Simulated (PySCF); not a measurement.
Gas-phase reaction: 3 Se(CH3)2 → 3 H2Se + 2 C3H6 (propylene)

Energies from PySCF, thermal terms from the rigid-rotor harmonic-oscillator model, ideal gas at 1 bar. † marks an energy on the PBE0/def2-TZVP geometry and frequencies; other levels use their own. MP2 and CCSD(T) freeze the core. 6-31G* has spherical d functions here. All species are closed-shell singlets. B3LYP is the form with VWN-RPA correlation. Se: all electrons, no relativistic terms. MP2 isn't extrapolated to the basis-set limit; its ΔH°(298 K) is 79.7 kJ in def2-SVP and 156.8 kJ in def2-TZVPP. CCSD(T) isn't extrapolated to the basis-set limit; its ΔH°(298 K) is 43.4 kJ in def2-SVP and 122.1 kJ in def2-TZVPP. The harmonic model lacks anharmonicity and excited electronic states, which grow with temperature; levels with a mode under 35 cm⁻¹ are left out. Internal rotation in Se(CH3)2, C3H6 (propylene) is treated as a harmonic vibration of one conformer, which makes the entropy rough.

```json
[
 {"level": "B3LYP/6-31G*", "ΔE electronic, kJ": "185", "ΔH°(298 K), kJ": "129", "ΔS°(298 K), J/K": "284", "ΔG°(1600 K), kJ": "-311"},
 {"level": "CCSD(T)/def2-SVP†", "ΔE electronic, kJ": "96", "ΔH°(298 K), kJ": "43", "ΔS°(298 K), J/K": "287", "ΔG°(1600 K), kJ": "-400"},
 {"level": "CCSD(T)/def2-TZVPP†", "ΔE electronic, kJ": "175", "ΔH°(298 K), kJ": "122", "ΔS°(298 K), J/K": "287", "ΔG°(1600 K), kJ": "-321"},
 {"level": "M06-2X/def2-TZVP†", "ΔE electronic, kJ": "197", "ΔH°(298 K), kJ": "145", "ΔS°(298 K), J/K": "287", "ΔG°(1600 K), kJ": "-298"},
 {"level": "MP2/def2-SVP†", "ΔE electronic, kJ": "132", "ΔH°(298 K), kJ": "80", "ΔS°(298 K), J/K": "287", "ΔG°(1600 K), kJ": "-364"},
 {"level": "PBE/def2-SVP", "ΔE electronic, kJ": "160", "ΔH°(298 K), kJ": "109", "ΔS°(298 K), J/K": "286", "ΔG°(1600 K), kJ": "-331"},
 {"level": "PBE/def2-TZVP†", "ΔE electronic, kJ": "177", "ΔH°(298 K), kJ": "125", "ΔS°(298 K), J/K": "287", "ΔG°(1600 K), kJ": "-318"},
 {"level": "PBE0/def2-QZVP†", "ΔE electronic, kJ": "188", "ΔH°(298 K), kJ": "135", "ΔS°(298 K), J/K": "287", "ΔG°(1600 K), kJ": "-308"},
 {"level": "PBE0/def2-SVP†", "ΔE electronic, kJ": "168", "ΔH°(298 K), kJ": "115", "ΔS°(298 K), J/K": "287", "ΔG°(1600 K), kJ": "-328"},
 {"level": "LDA/def2-TZVP†", "ΔE electronic, kJ": "211", "ΔH°(298 K), kJ": "159", "ΔS°(298 K), J/K": "287", "ΔG°(1600 K), kJ": "-284"}
]
```
ΔH° is lowest at CCSD(T)/def2-SVP† and highest at LDA/def2-TZVP†. No reference value is set beside these.
